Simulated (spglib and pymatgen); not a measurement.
Ho2HfS5 in Pnma

Space group Pnma (No. 62); a = 11.489 Å, b = 7.686 Å, c = 7.219 Å, α = 90.00°, β = 90.00°, γ = 90.00°

| atom | site | symmetry | x | y | z |
|---|---|---|---|---|---|
| Ho | 8d | 1 | 0.1790 | 0.0028 | 0.9790 |
| Hf | 4c | .m. | 0.0053 | 0.7500 | 0.4245 |
| S | 8d | 1 | 0.0939 | 0.0359 | 0.3395 |
| S | 4c | .m. | 0.3189 | 0.2500 | 0.1674 |
| S | 4c | .m. | 0.0032 | 0.7500 | 0.0525 |
| S | 4c | .m. | 0.2072 | 0.2500 | 0.6897 |

Question: Decompose the zone-centre vibrations into irreducible representations and say which are IR or Raman active.

Answer: Point group mmm, 32 atoms in the primitive cell, 96 modes. Γ = 14Ag + 10B1g + 14B2g + 10B3g + 10Au + 14B1u + 10B2u + 14B3u. Acoustic: B1u + B2u + B3u. IR active: 13B1u + 9B2u + 13B3u. Raman active: 14Ag + 10B1g + 14B2g + 10B3g. Silent: 10Au. (Labels as in phonopy's character tables, standard setting.)

Question: State what symmetry allows for the dielectric, piezoelectric and elastic tensors.

Answer: 
| Item | Value |
|---|---|
| Point group | mmm |
| Centre of inversion | yes |
| Chiral (Sohncke) group | no |
| Spontaneous polarisation | forbidden |
| Dielectric tensor | 3 independent; non-zero ε11, ε22, ε33 |
| Piezoelectric tensor | all zero |
| Elastic tensor | 9 independent; non-zero C11, C12, C13, C22, C23, C33, C44, C55, C66 |

(Cartesian frame: a along x, b in the xy plane; Voigt indices.)

Coordinates from mp-1195954 of the Materials Project (computed, not measured). By spglib and pymatgen, symprec 0.01 Å.
